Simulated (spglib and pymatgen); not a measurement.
```
Sr(GeRu)2
1.0
   -2.16084     2.16084     5.16713
    2.16084    -2.16084     5.16713
    2.16084     2.16084    -5.16713
Sr Ge Ru
1 2 2
Direct
  0.00000   0.00000   0.00000
  0.64218   0.64218   0.00000
  0.35782   0.35782   0.00000
  0.75000   0.25000   0.50000
  0.25000   0.75000   0.50000
```

Problem. Give the reciprocal lattice vectors (with 2π) and the volume of the Brillouin zone.

Solution. rows in 1/Å:
```
0.0000  1.4539  0.6080
1.4539  0.0000  0.6080
1.4539  1.4539  0.0000
```

Zone volume 2.570 Å⁻³.

Problem. Reduce the Γ-centred 14×14×14 Monkhorst–Pack mesh by symmetry and time reversal: how many points are left?

Solution. 244 of 2744.

Problem. Give a standard band path and its points in this reciprocal basis.

Solution. This is not unique; one that fits is the path of Hinuma et al. (seekpath, lattice type tI2): Γ–X, X–P, P–N, N–Γ, Γ–M, M–S, S_0–Γ, X–R, G–M.

| point | k1 | k2 | k3 |
|---|---|---|---|
| Γ | 0.0000 | 0.0000 | 0.0000 |
| X | 0.0000 | 0.0000 | 0.5000 |
| P | 0.2500 | 0.2500 | 0.2500 |
| N | 0.0000 | 0.5000 | 0.0000 |
| M | 0.5000 | 0.5000 | -0.5000 |
| S | 0.2937 | 0.7063 | -0.2937 |
| S_0 | -0.2937 | 0.2937 | 0.2937 |
| R | -0.0874 | 0.0874 | 0.5000 |
| G | 0.5000 | 0.5000 | -0.0874 |

Coordinates from mp-19787 of the Materials Project (computed, not measured). Worked out with spglib and pymatgen to 0.01 Å.
